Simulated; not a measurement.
Job for the program: R-wB97X-V/def2-TZVPP on C2H2 (SMILES [C]=C).

Input for the program:
```yaml
crystal:
  periodic: [false, false, false]
  atoms:
    - {symbol: C, position_ang: [-0.43709084, 0.06871521, 0.18213972]}
    - {symbol: C, position_ang: [0.74343633, -0.11687589, -0.30979666]}
    - {symbol: H, position_ang: [-0.58901995, 0.80451510, 0.96888145]}
    - {symbol: H, position_ang: [-1.27893008, -0.51085401, -0.19048972]}
basis:
  gaussian:
    orbitals: def2-TZVPP
hamiltonian:
  xc: {name: wB97X-V}
accuracy: high
phonons: {}
scf: {lower_state_search: off}
```

Task: Predict the final total energy.

Result: -77.2656 hartree.

Task: How many basis functions does it have, and what does it roughly cost on one machine?

Result: 90 functions; very roughly 60 core-seconds.
